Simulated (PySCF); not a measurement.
Gas-phase reaction: 6 BH2F + B ⇌ 2 B2H6 + 3 BF2

Computed with PySCF and rigid-rotor harmonic-oscillator thermochemistry at 1 bar. † marks an energy on the PBE0/def2-TZVP geometry and frequencies; other levels use their own. 6-31G* has spherical d functions here. Open shells (unrestricted): B (multiplicity 2, electronic degeneracy 6), BF2 (multiplicity 2); the rest are closed-shell singlets. Spin-orbit splitting is ignored; it lowers the true energy and changes the entropy of B. BH2F: computed as isolated molecules; such fragments, hydroxides, amides, oligomers or adducts are transient or little studied in the gas. The harmonic model lacks anharmonicity and excited electronic states, which grow with temperature; levels with a mode under 35 cm⁻¹ are left out.

ΔH° and ΔS° at 298 K: BLYP/def2-TZVP† -126 kJ, -284 J/K; HF/6-31G* -15 kJ, -288 J/K; HF/def2-TZVP† -35 kJ, -284 J/K; PBE/def2-SVP -244 kJ, -281 J/K.

### Question
With the heat capacities included, give log10 K (1 bar) at 500, 1200, 1400, 1800, 2000 K from BLYP/def2-TZVP†, HF/6-31G*, HF/def2-TZVP†, PBE/def2-SVP.

### Answer
```
T (K)  BLYP/def2-TZVP†  HF/6-31G*  HF/def2-TZVP†  PBE/def2-SVP
-----  ---------------  ---------  -------------  ------------
500               -1.7      -13.5          -11.3          10.8
1200              -9.3      -14.4          -13.3          -3.9
1400             -10.1      -14.5          -13.5          -5.3
1800             -11.0      -14.5          -13.6          -7.2
2000             -11.3      -14.5          -13.7          -7.8
```
